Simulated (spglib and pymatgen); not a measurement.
Space group P6/mmm (No. 191); a = b = 5.0308 Å, c = 7.0239 Å, α = β = 90.00°, γ = 120.00°

| atom | site | symmetry | x | y | z |
|---|---|---|---|---|---|
| Tm | 1a | 6/mmm | 0.0000 | 0.0000 | 0.0000 |
| Tm | 1b | 6/mmm | 0.0000 | 0.0000 | 0.5000 |
| Fe | 2c | -6m2 | 0.3333 | 0.6667 | 0.0000 |
| Fe | 6i | 2mm | 0.5000 | 0.5000 | 0.2861 |
| B | 2d | -6m2 | 0.3333 | 0.6667 | 0.5000 |

Problem. Generate every atomic position in the conventional cell.

Solution. 12 atoms, in fractional coordinates:

```csv
atom,x,y,z
Tm,0.0000,0.0000,0.0000
Tm,0.0000,0.0000,0.5000
Fe,0.3333,0.6667,0.0000
Fe,0.6667,0.3333,0.0000
Fe,0.0000,0.5000,0.2861
Fe,0.0000,0.5000,0.7139
Fe,0.5000,0.0000,0.2861
Fe,0.5000,0.0000,0.7139
Fe,0.5000,0.5000,0.2861
Fe,0.5000,0.5000,0.7139
B,0.3333,0.6667,0.5000
B,0.6667,0.3333,0.5000
```

Structure: Materials Project mp-1102205, relaxed with DFT. Analysis: spglib and pymatgen, 0.01 Å.
